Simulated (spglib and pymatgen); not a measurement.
Film: CsLiWO4, I-4 (No. 82), a = b = 5.9971 Å, c = 8.8169 Å, α = β = γ = 90.00°.

Substrate: CaF2, Fm-3m (No. 225), a = b = c = 5.5160 Å, α = β = γ = 90.00°; face (001).

How well do low-index faces of CsLiWO4 match CaF2 (001)? Give a small common cell within about 3 % in length and 1 % in angle.

Several could match; the one computed here: lattice matching after Zur and McGill, cells up to 250 Å², about 3 % in length and 1 % in angle, strain as put on the film; geometry alone, chemistry at the interface ignored.

| film face | film meshes | substrate meshes | area (Å²) | side 1 (Å) | side 2 (Å) | angle (°) | strain 1 (%) | strain 2 (%) |
|---|---|---|---|---|---|---|---|---|
| (001) | 2 | 5 | 76.1 | 8.72 | 8.72 | 90.0 | +2.8 | +2.8 |
| (100) | none | – | – | – | – | – | – | – |
| (110) | 2 | 5 | 76.1 | 8.72 | 8.72 | 90.0 | +2.8 | -1.1 |
| (101) | none | – | – | – | – | – | – | – |

CaF2: Structure: Materials Project mp-2741, relaxed with DFT.

Structure: Materials Project mp-1178391, relaxed with DFT. By spglib and pymatgen, symprec 0.01 Å.
